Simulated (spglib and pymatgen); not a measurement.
```cif
data_Eu6Ga16
_chemical_formula_sum 'Eu6 Ga16'
_space_group_name_H-M_alt 'Immm'
_space_group_IT_number 71
_space_group_name_Hall '-I 2 2'
_cell_length_a 4.41468
_cell_length_b 4.53788
_cell_length_c 25.62305
_cell_angle_alpha 90.000
_cell_angle_beta 90.000
_cell_angle_gamma 90.000
loop_
_space_group_symop_operation_xyz
  'x, y, z'
  '-x, -y, -z'
  '-x, -y, z'
  'x, y, -z'
  'x, -y, -z'
  '-x, y, z'
  '-x, y, -z'
  'x, -y, z'
  'x+1/2, y+1/2, z+1/2'
  '-x+1/2, -y+1/2, -z+1/2'
  '-x+1/2, -y+1/2, z+1/2'
  'x+1/2, y+1/2, -z+1/2'
  'x+1/2, -y+1/2, -z+1/2'
  '-x+1/2, y+1/2, z+1/2'
  '-x+1/2, y+1/2, -z+1/2'
  'x+1/2, -y+1/2, z+1/2'
loop_
_atom_site_label
_atom_site_type_symbol
_atom_site_symmetry_multiplicity
_atom_site_Wyckoff_symbol
_atom_site_fract_x
_atom_site_fract_y
_atom_site_fract_z
_atom_site_occupancy
Eu1 Eu 2 a 0.00000 0.00000 0.00000 1
Eu2 Eu 4 j 0.50000 0.00000 0.14824 1
Ga1 Ga 4 i 0.00000 0.00000 0.24840 1
Ga2 Ga 4 i 0.00000 0.00000 0.45176 1
Ga3 Ga 4 j 0.00000 0.50000 0.09456 1
Ga4 Ga 4 j 0.00000 0.50000 0.19250 1
```

Q: Compute the powder pattern for Cu Kα radiation (λ = 1.54184 Å).

A: Simulated powder pattern, Cu Kα, λ = 1.54184 Å (kinematic, ideal powder, no thermal factors, no anomalous dispersion; the 30 strongest lines at most, above 1 %, up to 2θ = 90°):

```csv
2θ (°),d (Å),I/Imax (%),hkl
22.67,3.922,7.7,(103)
26.65,3.345,4.4,(105)
29.07,3.072,19,(112)
31.40,2.849,48,(017)
31.53,2.837,100,(114)
31.76,2.818,5.8,(107)
35.30,2.542,7.0,(116)
37.59,2.393,18,(109)
39.73,2.269,30,(020)
40.06,2.251,4.6,(118)
40.88,2.207,28,(200)
43.95,2.060,23,(1 0 11)
50.48,1.808,13,(0 1 13)
52.44,1.745,23,(217)
55.84,1.646,11,(129)
58.32,1.582,19,(220)
60.72,1.525,17,(1 2 11)
65.30,1.429,7.5,(1 1 16)
66.90,1.399,11,(2 1 13)
66.93,1.398,5.4,(037)
67.01,1.397,11,(134)
68.63,1.368,10,(314)
72.86,1.298,3.6,(1 1 18)
73.99,1.281,3.8,(0 0 20)
76.58,1.244,4.3,(3 0 11)
81.50,1.181,6.2,(237)
85.78,1.133,3.3,(329)
87.42,1.116,4.9,(0 2 20)
88.17,1.108,4.9,(2 0 20)
89.93,1.091,5.8,(3 2 11)
```

The structure is the DFT-relaxed one (GGA, GGA+U or r2SCAN) of Materials Project entry mp-1102706. Worked out with spglib and pymatgen to 0.01 Å.
